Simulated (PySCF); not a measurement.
Gas-phase reaction: 2 SbCl₃ + 3 F₂ ⇌ 2 SbF₃ + 3 Cl₂

Method: PySCF energies plus ideal-gas RRHO corrections (1 bar). † marks an energy on the PBE0/def2-TZVP geometry and frequencies; other levels use their own. MP2 and CCSD(T) freeze the core. All species are closed-shell singlets. Sb: scalar-relativistic def2 core potential, no spin-orbit coupling. MP2 isn't extrapolated to the basis-set limit; its ΔH°(298 K) is -938.5 kJ in def2-SVP and -1040.7 kJ in def2-TZVPP. CCSD(T) isn't extrapolated to the basis-set limit; its ΔH°(298 K) is -877.0 kJ in def2-SVP and -994.5 kJ in def2-TZVPP. The harmonic model lacks anharmonicity and excited electronic states, which grow with temperature; levels with a mode under 35 cm⁻¹ are left out. Soft modes under 120 cm⁻¹ make the harmonic entropy rough for SbCl₃.

| level | ΔE electronic, kJ | ΔH°(298 K), kJ | ΔS°(298 K), J/K | ΔG°(1800 K), kJ |
|---|---|---|---|---|
| CCSD(T)/def2-SVP† | -876 | -877 | -10 | -856 |
| CCSD(T)/def2-TZVPP† | -994 | -995 | -10 | -974 |
| MP2/def2-SVP† | -938 | -939 | -10 | -918 |
| PBE/def2-SVP | -809 | -809 | -9 | -791 |
| PBE/def2-TZVP† | -962 | -962 | -10 | -941 |
| PBE0/def2-SVP† | -822 | -823 | -10 | -802 |
| PBE0/def2-TZVP | -989 | -989 | -10 | -968 |
| LDA/def2-TZVP† | -1003 | -1003 | -10 | -982 |
| ωB97M-V/def2-TZVP† | -1018 | -1019 | -10 | -998 |
ΔH° is lowest at ωB97M-V/def2-TZVP† and highest at PBE/def2-SVP. No reference value is set beside these.
